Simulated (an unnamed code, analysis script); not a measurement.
**EuAl2Ge2: anisotropy, cost against accuracy**

Aim: the energy of EuAl2Ge2 against the direction of its moments, and how it hangs on mesh and method.

Method: PBEsol with U = 6 eV on Eu f (ortho-atomic projectors), PAW set soft_1 (files made for PBE), in the unnamed code.

The experiments to compare with:

For EuAl2Ge2, trigonal CaAl2Si2-type (flux-grown single crystal, 2 K), “Anisotropic magnetism and electronic structure of trigonal EuAl2Ge2 single crystals” (2023, arxiv:2301.09613) gives, by isothermal magnetization: moment (saturation moment per Eu) 7 ± 0.5 μB [field-saturated moment from magnetization, not the zero-field ordered moment].

This account leaves out most program logs.

## 1. Starting point

The structure is trigonal, space group P-3m1 (No. 164). Conventional cell: a = 4.214 Å, b = 4.214 Å, c = 7.320 Å, α = 90.00°, β = 90.00°, γ = 120.00°. Nearest to Eu lie 6 Ge at 3.13 Å. Nearest to Al lie 4 Ge at 2.53 to 2.71 Å. Nearest to Ge lie 4 Al at 2.53 to 2.71 Å and 3 Eu at 3.13 Å. Farther neighbours are not listed.

As a file:

```cif
data_structure
_symmetry_space_group_name_H-M 'P 1'
_symmetry_Int_Tables_number 1
_cell_length_a 4.2140
_cell_length_b 4.2140
_cell_length_c 7.3200
_cell_angle_alpha 90.000
_cell_angle_beta 90.000
_cell_angle_gamma 120.000
_cell_volume 112.57
loop_
_atom_site_label
_atom_site_type_symbol
_atom_site_fract_x
_atom_site_fract_y
_atom_site_fract_z
_atom_site_occupancy
Eu1 Eu 0.00000 0.00000 0.00000 1
Al2 Al 0.33333 0.66667 0.63830 1
Al3 Al 0.66667 0.33333 0.36170 1
Ge4 Ge 0.33333 0.66667 0.26840 1
Ge5 Ge 0.66667 0.33333 0.73160 1
```

## 2. Collinear start 1: ferro +

The order that a run ends on hangs on its start, so several orders are typed, some in doubled cells, and the lowest is carried on. The program's own search can turn an unstable start over.

Input file input.yaml:

```yaml
crystal:
  lattice:
    - [4.214, 0.0, 0.0]
    - [-2.107, 3.6494310515, 0.0]
    - [0.0, 0.0, 7.32]
  atoms:
    - { symbol: Eu, position: [0.0, 0.0, 0.0], spin: 7.0 }
    - { symbol: Al, position: [0.3333333333, 0.6666666667, 0.6383] }
    - { symbol: Al, position: [0.6666666667, 0.3333333333, 0.3617] }
    - { symbol: Ge, position: [0.3333333333, 0.6666666667, 0.2684] }
    - { symbol: Ge, position: [0.6666666667, 0.3333333333, 0.7316] }
magnetization:
  spin_polarized: true
kpoints:
  mp_grid: { grid: [8, 8, 4] }
hamiltonian:
  xc: pbesol
  hubbard:
    projectors: ortho-atomic
    sites: [{ species: Eu, l: f, u_eff: 6.0 }]
  pseudopotentials: { kind: paw, paw: { folder: soft_1 }, xc_functional: pbe }
scf:
  occupations: { method: fermi_dirac, width: 0.05 }
  max_iter: 120
  convergence: { dr2_threshold: 1.0e-08 }
output:
  write_density: true
  write_potential: true
  elf: true
  volumetric_format: npy
```

The run is started by

```bash
dft run input.yaml --threads 2 --pin off --max-ram 5632MiB --backend cpu --events-out ev --progress --plain --runs-dir out
```

Elapsed: 26 s, on 2 threads of Arm Neoverse V2, shared host; peak memory 0.56 GiB; 48 s of CPU time.

It ends ferromagnetic, with 6.90 μB on the largest site.

## 3. Collinear start 2: antiferro q=(0,1/2,0) +-

A self-consistent run from these starting moments shows which magnetic state they lead to.

input.yaml, the sections that differ from step 2:

```yaml
crystal:
  lattice:
    - [4.214, 0.0, 0.0]
    - [-4.214, 7.298862103, 0.0]
    - [0.0, 0.0, 7.32]
  atoms:
    - { symbol: Eu, position: [0.0, 0.0, 0.0], spin: 7.0 }
    - { symbol: Eu, position: [0.0, 0.5, 0.0], spin: -7.0 }
    - { symbol: Al, position: [0.3333333333, 0.3333333334, 0.6383] }
    - { symbol: Al, position: [0.3333333333, 0.8333333333, 0.6383] }
    - { symbol: Al, position: [0.6666666667, 0.1666666666, 0.3617] }
    - { symbol: Al, position: [0.6666666667, 0.6666666666, 0.3617] }
    - { symbol: Ge, position: [0.3333333333, 0.3333333334, 0.2684] }
    - { symbol: Ge, position: [0.3333333333, 0.8333333333, 0.2684] }
    - { symbol: Ge, position: [0.6666666667, 0.1666666666, 0.7316] }
    - { symbol: Ge, position: [0.6666666667, 0.6666666666, 0.7316] }
kpoints:
  mp_grid: { grid: [8, 4, 4] }
# magnetization, hamiltonian, scf: as in step 2
# output: removed
```

Wall time 3.2 min (2 threads); peak memory 1.4 GiB.

It ends antiferromagnetic, with 6.90 μB on the largest site.

## 4. The collinear states

| typed order | atoms | final state | energy (meV/atom) | largest moment (μB) |
| --- | --- | --- | --- | --- |
| ferro + | 5 | ferromagnetic | 0.00 | 6.90 |
| antiferro q=(0,1/2,0) +- | 10 | antiferromagnetic | 0.69 | 6.90 |

The session goes on from the lowest state with moments found, typed ferro +.

Spin moment in the atom's sphere by atom:

| atom | spin moment in the atom's sphere (μB) |
| --- | --- |
| Eu1 | 6.90 |
| Al2 | -0.01 |
| Al3 | -0.01 |
| Ge4 | -0.02 |
| Ge5 | -0.02 |

Tables count atoms from 1; parts of the log count from 0.

## 5. Denser mesh

Levels at the Fermi energy are partly filled, so moments and energy differences can hang on the k-mesh, and the state is solved again on a denser one.

input.yaml, the sections that differ from step 3:

```yaml
crystal:
  lattice:
    - [4.214, 0.0, 0.0]
    - [-2.107, 3.6494310515, 0.0]
    - [0.0, 0.0, 7.32]
  atoms:
    - { symbol: Eu, position: [0.0, 0.0, 0.0], spin: 6.9 }
    - { symbol: Al, position: [0.3333333333, 0.6666666667, 0.6383] }
    - { symbol: Al, position: [0.6666666667, 0.3333333333, 0.3617] }
    - { symbol: Ge, position: [0.3333333333, 0.6666666667, 0.2684] }
    - { symbol: Ge, position: [0.6666666667, 0.3333333333, 0.7316] }
kpoints:
  mp_grid: { grid: [11, 11, 6] }
basis:
  ecutwfc: 420.0
checkpoint:
  read: start
  write: ck
  compress: false
  write_wavefunctions: false
  write_every: 100000
# magnetization, hamiltonian, scf: as in step 3
```

The run is started by

```bash
dft run input.yaml --threads 4 --pin off --max-ram 11264MiB --backend cpu --events-out ev --progress --plain --runs-dir out
```

Elapsed: 9.4 s, on 4 threads; peak memory 0.88 GiB; 35 s of CPU time.

Spin moment in the atom's sphere by atom:

| atom | spin moment in the atom's sphere (μB) |
| --- | --- |
| Eu1 | 6.90 |
| Al2 | -0.01 |
| Al3 | -0.01 |
| Ge4 | -0.02 |
| Ge5 | -0.02 |

The run ends ferromagnetic, with a net moment of 7.02 μB a cell.

The folder named start holds the saved collinear state.

## 6. Moments along [001], mesh 8×8×4

Spin–orbit coupling ties the moments to the lattice. One self-consistent run is made for each direction, alike in all else, and the energies are subtracted.

Input file input.yaml:

```yaml
crystal:
  lattice:
    - [4.214, 0.0, 0.0]
    - [-2.107, 3.6494310515, 0.0]
    - [0.0, 0.0, 7.32]
  atoms:
    - { symbol: Eu, position: [0.0, 0.0, 0.0], spin: 6.9, spin_axis: [0.0, 0.0, 1.0] }
    - { symbol: Al, position: [0.3333333333, 0.6666666667, 0.6383] }
    - { symbol: Al, position: [0.6666666667, 0.3333333333, 0.3617] }
    - { symbol: Ge, position: [0.3333333333, 0.6666666667, 0.2684] }
    - { symbol: Ge, position: [0.6666666667, 0.3333333333, 0.7316] }
kpoints:
  mp_grid: { grid: [8, 8, 4] }
hamiltonian:
  xc: pbesol
  hubbard:
    projectors: ortho-atomic
    sites: [{ species: Eu, l: f, u_eff: 6.0 }]
  pseudopotentials: { kind: paw_fr, paw: { folder: soft_1 }, xc_functional: pbe }
scf:
  occupations: { method: fermi_dirac, width: 0.05 }
  max_iter: 120
  convergence: { dr2_threshold: 1.0e-08 }
basis:
  ecutwfc: 420.0
magnetization:
  noncollinear: true
  spin_orbit: true
output:
  hubbard: { sites: [{ species: Eu, l: f }] }
```

The run is started by

```bash
dft run input.yaml --threads 2 --pin off --max-ram 5632MiB --backend cpu --events-out ev --progress --plain --runs-dir out
```

Run time: 2.6 min. Hardware: 2 threads; peak memory 1.2 GiB; 5.1 min of CPU time.

It ends ferromagnetic, with 6.85 μB on the largest site. The orbital moment of Eu no. 1 has a size of 0.0033 μB.

Orbital moment of the d or f shell by atom:

| atom | x (μB) | y (μB) | z (μB) | size |
| --- | --- | --- | --- | --- |
| Eu1 | 0.0000 | 0.0000 | 0.0033 | 0.0033 |

## 7. Moments along [100], mesh 8×8×4

input.yaml, as its differences from that of step 6:

```diff
@@ -6,3 +6,3 @@
   atoms:
-    - { symbol: Eu, position: [0.0, 0.0, 0.0], spin: 6.9, spin_axis: [0.0, 0.0, 1.0] }
+    - { symbol: Eu, position: [0.0, 0.0, 0.0], spin: 6.9, spin_axis: [1.0, 0.0, 0.0] }
     - { symbol: Al, position: [0.3333333333, 0.6666666667, 0.6383] }
```

Elapsed: 5.2 min, on 2 threads; peak memory 1.8 GiB.

It ends ferromagnetic, with 6.85 μB on the largest site, -0.229 meV from the first direction.

## 8. Moments along [120], mesh 8×8×4

input.yaml, as its differences from that of step 7:

```diff
@@ -6,3 +6,3 @@
   atoms:
-    - { symbol: Eu, position: [0.0, 0.0, 0.0], spin: 6.9, spin_axis: [1.0, 0.0, 0.0] }
+    - { symbol: Eu, position: [0.0, 0.0, 0.0], spin: 6.9, spin_axis: [0.0, 1.0, 0.0] }
     - { symbol: Al, position: [0.3333333333, 0.6666666667, 0.6383] }
```

The job ended after 5.3 min (2 threads; peak memory 1.8 GiB; 11 min of CPU time).

It ends ferromagnetic, with 6.85 μB on the largest site, -0.229 meV from the first direction.

## 9. Moments 45 degrees from [001], mesh 8×8×4

input.yaml, as its differences from that of step 8:

```diff
@@ -6,3 +6,3 @@
   atoms:
-    - { symbol: Eu, position: [0.0, 0.0, 0.0], spin: 6.9, spin_axis: [0.0, 1.0, 0.0] }
+    - { symbol: Eu, position: [0.0, 0.0, 0.0], spin: 6.9, spin_axis: [0.707107, 0.0, 0.707107] }
     - { symbol: Al, position: [0.3333333333, 0.6666666667, 0.6383] }
```

Elapsed: 18 min, on 2 threads; peak memory 2.5 GiB.

The run was cut off at the time left to it in the session, and no result is taken from it.

## 10. Moments along [001], mesh 11×11×6

The anisotropy is a small difference of large sums over k, so the mesh is changed to 11×11×6.

input.yaml, as its differences from that of step 9:

```diff
@@ -6,3 +6,3 @@
   atoms:
-    - { symbol: Eu, position: [0.0, 0.0, 0.0], spin: 6.9, spin_axis: [0.707107, 0.0, 0.707107] }
+    - { symbol: Eu, position: [0.0, 0.0, 0.0], spin: 6.9, spin_axis: [0.0, 0.0, 1.0] }
     - { symbol: Al, position: [0.3333333333, 0.6666666667, 0.6383] }
@@ -12,3 +12,3 @@
 kpoints:
-  mp_grid: { grid: [8, 8, 4] }
+  mp_grid: { grid: [11, 11, 6] }
 hamiltonian:
```

Run time: 5.8 min. Hardware: 2 threads; peak memory 1.9 GiB.

It ends ferromagnetic, with 6.85 μB on the largest site. The orbital moment of Eu no. 1 has a size of 0.0036 μB.

## 11. Moments 45 degrees from [001], mesh 11×11×6

input.yaml, as its differences from that of step 10:

```diff
@@ -6,3 +6,3 @@
   atoms:
-    - { symbol: Eu, position: [0.0, 0.0, 0.0], spin: 6.9, spin_axis: [0.0, 0.0, 1.0] }
+    - { symbol: Eu, position: [0.0, 0.0, 0.0], spin: 6.9, spin_axis: [0.707107, 0.0, 0.707107] }
     - { symbol: Al, position: [0.3333333333, 0.6666666667, 0.6383] }
```

Wall time 18 min (2 threads); peak memory 5.2 GiB.

The run was cut off at the time left to it in the session, and no result is taken from it.

## 12. Force theorem on 11×11×6

The force theorem adds spin–orbit coupling to the states of one collinear run, with charge and longitudinal magnetisation frozen, and gives all directions at once.

Input file input.yaml:

```yaml
crystal:
  lattice:
    - [4.214, 0.0, 0.0]
    - [-2.107, 3.6494310515, 0.0]
    - [0.0, 0.0, 7.32]
  atoms:
    - { symbol: Eu, position: [0.0, 0.0, 0.0], spin: 6.9 }
    - { symbol: Al, position: [0.3333333333, 0.6666666667, 0.6383] }
    - { symbol: Al, position: [0.6666666667, 0.3333333333, 0.3617] }
    - { symbol: Ge, position: [0.3333333333, 0.6666666667, 0.2684] }
    - { symbol: Ge, position: [0.6666666667, 0.3333333333, 0.7316] }
magnetization:
  spin_polarized: true
kpoints:
  mp_grid: { grid: [11, 11, 6] }
hamiltonian:
  xc: pbesol
  hubbard:
    projectors: ortho-atomic
    sites: [{ species: Eu, l: f, u_eff: 6.0 }]
  pseudopotentials: { kind: paw, paw: { folder: soft_1 }, xc_functional: pbe }
scf:
  occupations: { method: fermi_dirac, width: 0.05 }
  max_iter: 120
  convergence: { dr2_threshold: 1.0e-08 }
basis:
  ecutwfc: 420.0
output:
  eigenstates:
    nscf_kmesh: { grid: [11, 11, 6] }
    top_band: c51
    magnetocrystalline_anisotropy:
      directions:
        - [0.0, 0.0, 1.0]
        - [1.0, 0.0, 0.0]
        - [0.0, 1.0, 0.0]
        - [0.707107, 0.0, 0.707107]
checkpoint:
  read: start
```

The job ended after 2 min (2 threads; peak memory 1.1 GiB).

magnetocrystalline_anisotropy.tsv:

```text
# direction_x	direction_y	direction_z	energy_mev	energy_tetrahedra_mev	beyond_first_order_mev	atom_0_mev	atom_1_mev	atom_2_mev	atom_3_mev	atom_4_mev	spread_mev	spread_tetrahedra_mev	orbital_0_along_direction_mub	orbital_1_along_direction_mub	orbital_2_along_direction_mub	orbital_3_along_direction_mub	orbital_4_along_direction_mub
# format = dft-magnetocrystalline-anisotropy/3
# nscf_kmesh_grid = 11 11 6
# nscf_kmesh_shift = 0 0 0
# n_bands = 77
# occupation_method = fermi_dirac
# smearing_width_ev = 0.05
# xc_rung = gga
# a1_ang = 4.214 0 0
# a2_ang = -2.107 3.64943 0
# a3_ang = 0 0 7.32
# atom = 0 Eu 0 0 0
# atom = 1 Al 0.333333 0.666667 0.6383
# atom = 2 Al 0.666667 0.333333 0.3617
# atom = 3 Ge 0.333333 0.666667 0.2684
# atom = 4 Ge 0.666667 0.333333 0.7316
# kernel_functional = own
# kernel_scale = 1.02825
# goldstone_residual = 0.0241457
# bands_end_over_fermi_ev = 23.6884
# easy_direction_run = 1
# easy_direction_tetrahedra = 1
0	0	1	0	0	0.103255	0	0	0	0	0	0	0	-0.00911907	-0.000140398	-0.000140398	0.000431417	0.000431417
1	0	0	-0.162153	-0.13145	0.0999986	-0.140789	-0.000384213	-0.000384213	-0.00760615	-0.00760615	0.115152	0.238538	-0.010592	-0.000249627	-0.000249627	0.00022513	0.00022513
0	1	0	-0.162143	-0.130944	0.0999948	-0.140768	-0.000384267	-0.000384267	-0.00760654	-0.00760654	0.118073	0.24498	-0.0105918	-0.000249633	-0.000249633	0.000225121	0.000225121
0.707107	0	0.707107	-0.0799124	-0.0718709	0.0994413	-0.0698835	-0.000162101	-0.000162101	-0.00323473	-0.00323473	0.0665207	0.134071	-0.00985942	-0.000198458	-0.000198458	0.000342786	0.000342786
```

## 13. Moments along [001], mesh 14×14×7

The anisotropy is a small difference of large sums over k, so the mesh is changed to 14×14×7.

Input file input.yaml:

```yaml
crystal:
  lattice:
    - [4.214, 0.0, 0.0]
    - [-2.107, 3.6494310515, 0.0]
    - [0.0, 0.0, 7.32]
  atoms:
    - { symbol: Eu, position: [0.0, 0.0, 0.0], spin: 6.9, spin_axis: [0.0, 0.0, 1.0] }
    - { symbol: Al, position: [0.3333333333, 0.6666666667, 0.6383] }
    - { symbol: Al, position: [0.6666666667, 0.3333333333, 0.3617] }
    - { symbol: Ge, position: [0.3333333333, 0.6666666667, 0.2684] }
    - { symbol: Ge, position: [0.6666666667, 0.3333333333, 0.7316] }
kpoints:
  mp_grid: { grid: [14, 14, 7] }
hamiltonian:
  xc: pbesol
  hubbard:
    projectors: ortho-atomic
    sites: [{ species: Eu, l: f, u_eff: 6.0 }]
  pseudopotentials: { kind: paw_fr, paw: { folder: soft_1 }, xc_functional: pbe }
scf:
  occupations: { method: fermi_dirac, width: 0.05 }
  max_iter: 120
  convergence: { dr2_threshold: 1.0e-08 }
basis:
  ecutwfc: 420.0
magnetization:
  noncollinear: true
  spin_orbit: true
output:
  hubbard: { sites: [{ species: Eu, l: f }] }
```

Elapsed: 9.7 min, on 2 threads; peak memory 2.8 GiB; 19 min of CPU time.

It ends ferromagnetic, with 6.85 μB on the largest site. The orbital moment of Eu no. 1 has a size of 0.0037 μB.

The spin–orbit runs not shown (2) differ from those above in the direction alone.

## 14. The ladder

Directions (Cartesian, up to a sign that does not matter): [001] = (0, 0, 1); [100] = (1, 0, 0); [120] = (0, 1, 0); 45 degrees from [001] = (0.707, 0, 0.707).

Energies by direction:

| method | basis | mesh | smearing (eV) | E [001] (meV/cell) | E [100] (meV/cell) | E [120] (meV/cell) | E 45 degrees from [001] (meV/cell) | cost of the runs that converged (core minutes) |
| --- | --- | --- | --- | --- | --- | --- | --- | --- |
| self-consistent | PAW set soft_1 | 8x8x4 | 0.05 | 0 | -0.2288 | -0.2289 | - | 26.05 |
| self-consistent | PAW set soft_1 | 11x11x6 | 0.05 | 0 | -0.2106 | -0.2106 | - | 61.99 |
| force theorem | PAW set soft_1 | 11x11x6 | 0.05 | 0 | -0.1622 | -0.1621 | -0.0799 | 4.005 |

Atoms are numbered from 1 in the order of the input (the log counts from 0); those that repeat these sizes, with either sign, are left out. Spin and orbital moments of the d and f shells:

| method | basis | mesh | direction | atom | shell spin along it (μB) | orbital moment along it (μB) |
| --- | --- | --- | --- | --- | --- | --- |
| self-consistent | PAW set soft_1 | 8x8x4 | [001] | Eu no. 1 | 6.889 | 0.0033 |
| self-consistent | PAW set soft_1 | 8x8x4 | [100] | Eu no. 1 | 6.889 | 0.0017 |
| self-consistent | PAW set soft_1 | 8x8x4 | [120] | Eu no. 1 | 6.889 | 0.0017 |
| self-consistent | PAW set soft_1 | 11x11x6 | [001] | Eu no. 1 | 6.89 | 0.0036 |
| self-consistent | PAW set soft_1 | 11x11x6 | [100] | Eu no. 1 | 6.89 | 0.0021 |
| self-consistent | PAW set soft_1 | 11x11x6 | [120] | Eu no. 1 | 6.89 | 0.0021 |

Not every level has a result for «45 degrees from [001]», so the reading below keeps to the other three directions.

## 15. What came out

```yaml
easy_direction_among_those_tried_spin_orbit_part: [100] and [120] (alike)
hardest_less_easiest_direction_mesh_11x11x6: 0.211 meV a cell of 5 atoms
orbital_moment_of_eu_no_1_along_its_axis_moments_100: 0.0021 μB
```

What this shows: The easy direction among those tried is [100] and [120], by 0.211 meV a cell against the hardest one tried, on the mesh 11x11x6. All levels agree on the spin–orbit part's easy direction. E([100]) − E([001]) runs from -0.229 to -0.162 meV over the levels, while their cost spans 4.0 to 62 core minutes. On the mesh 11x11x6 the force theorem gives 0.162 meV for E([001]) − E([100]) where self-consistent runs give 0.211, at 0.065 times their cost. The size of the anisotropy is not settled between the levels. The program marks its force-theorem result as in doubt. The computed spin is that inside the atom's sphere, and the spin state or order of the run can differ from the sample's. Where the measured value is a saturation moment an atom, the cell's net moment is the closer match: 7.02 μB a magnetic atom. Under a U each direction can settle in its own orbital filling, and a small difference of fillings would enter these energies unseen. Only a few collinear orders of small cells were compared at the start, and the real order can be another. Magnetic dipole terms are not in these energies. Point dipoles of the size of the site spins, for a spherical sample, add -0.14 meV for «[100]» and -0.14 meV for «[120]» against «[001]», which leaves the lowest direction as it is. Energies are free energies at a smearing of 0.05 eV, and with partly filled levels differences shift, at times strongly, as the smearing goes to zero.

Computed beside measured:

| quantity | measured | spin moment (collinear run) | spin plus orbital moment (spin–orbit run) |
| --- | --- | --- | --- |
| moment (Eu) (μB) | 7 | 6.90 (-1.5 %) | 6.85 (-2.1 %) |

Measured values from arxiv:2301.09613 (2023).

How well it matches: For the moment, of the levels listed nearest comes spin moment (collinear run) (-1.5 %) and farthest spin plus orbital moment (spin–orbit run) (-2.1 %). No cell relaxation is part of this session.

[Logs and program files are shortened in this print: banners, set-up blocks, solver, clock and traceback lines can be left out without a mark of their own.]

[Logs are printed without paths, hosts, clocks, repeated set-up lines and the standing remarks that a program may print on its own settings, such as how far it seeks lower states.]

[Hosts, paths, dates, database ids (printed as entryN), source tags and the programs' standing remarks are cut or masked in the printed files.]
